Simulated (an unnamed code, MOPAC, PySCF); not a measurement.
Dissociation curve of NH, triplet.

Levels of theory: FCI = full CI/aug-cc-pVDZ, frozen core (unnamed code); UHF/aug-cc-pVDZ (unnamed code); UMP2 = MP2 on UHF/aug-cc-pVDZ, frozen core run with the unnamed code; UCCSD = CCSD on UHF/aug-cc-pVDZ, frozen core (unnamed code); UCCSD(T) = CCSD(T) on UHF/aug-cc-pVDZ, frozen core (unnamed code); CASSCF(6,5)/aug-cc-pVDZ (unnamed code); MRCISD+Q = FIC MRCISD+Q on CASSCF(6,5)/aug-cc-pVDZ, frozen core (unnamed code); NEVPT2 = SC NEVPT2 on CASSCF(6,5)/aug-cc-pVDZ, frozen core run with the unnamed code; NEVPT4(SD) = unnamed code with FIC NEVPT4(SD) on CASSCF(6,5)/aug-cc-pVDZ, frozen core; UCCSDT = CCSDT on UHF/aug-cc-pVDZ, frozen core (unnamed code); UCCSDT(Q) = CCSDT(Q) on UHF/aug-cc-pVDZ, frozen core in the unnamed code; UKS-CAM-B3LYP = unrestricted CAM-B3LYP/aug-cc-pVDZ (unnamed code); UKS-BLYP = unnamed code with unrestricted BLYP/aug-cc-pVDZ; UKS-PBE = unnamed code with unrestricted PBE/aug-cc-pVDZ; PM7, unrestricted, heats of formation (MOPAC); PM6, unrestricted, heats of formation (MOPAC); UKS-B3LYP/6-31G* = unrestricted B3LYP/6-31G*, spherical d (PySCF 2.14.0); UKS-B3LYP/3-21G = PySCF 2.14.0 with unrestricted B3LYP/3-21G; UKS-LDA (SVWN5)/6-31G* = unrestricted LDA (SVWN5)/6-31G*, spherical d (PySCF); UHF/3-21G = PySCF 2.14.0 with unrestricted Hartree-Fock/3-21G.

Minimum and curvature come from a quartic fit to the scan points round the minimum, the wavenumber from the most abundant isotopes. The energy at the longest distance isn't given for restricted levels, nor where a curve turns over.

```csv
method,R at the minimum / Å,force constant / mdyn Å⁻¹,E(4.14 Å) − E(min) / kJ/mol,harmonic wavenumber / cm⁻¹
FCI,1.052,5.67,314.3,3200
UHF,1.027,6.80,208.8,3500
UMP2,1.042,6.23,301.9,3350
UCCSD,1.050,5.80,310.1,3240
UCCSD(T),1.052,5.71,313.3,3210
"CASSCF(6,5)",1.054,5.43,266.3,3130
MRCISD+Q,1.052,5.69,311.6,3200
NEVPT2,1.055,5.63,307.6,3190
NEVPT4(SD),1.053,5.66,310.5,3200
UCCSDT,1.052,5.68,313.9,3200
UCCSDT(Q),1.052,5.67,314.1,3200
UKS-CAM-B3LYP,1.046,5.95,356.3,3280
UKS-BLYP,1.059,5.32,366.3,3100
UKS-PBE,1.058,5.47,362.9,3140
PM7,0.983,4.23,356.0,2760
PM6,0.998,4.27,350.0,2770
UKS-B3LYP/6-31G*,1.048,5.78,352.6,3230
UKS-B3LYP/3-21G,1.076,4.71,320.9,2920
UKS-LDA (SVWN5)/6-31G*,1.063,5.38,383.9,3120
UHF/3-21G,1.046,5.54,151.3,3160
```

The unrestricted determinant behind UHF, UMP2, UCCSD, UCCSD(T), UCCSDT, UCCSDT(Q), UHF/3-21G is spin-contaminated at 1.40 to 4.14 Å (<S²> up to 3.0, against 2.00 for a pure triplet). The unrestricted determinant behind UKS-CAM-B3LYP, UKS-BLYP, UKS-PBE, UKS-B3LYP/6-31G*, UKS-B3LYP/3-21G, UKS-LDA (SVWN5)/6-31G* is spin-contaminated at 1.71 to 4.14 Å (<S²> up to 3.0, against 2.00 for a pure triplet).
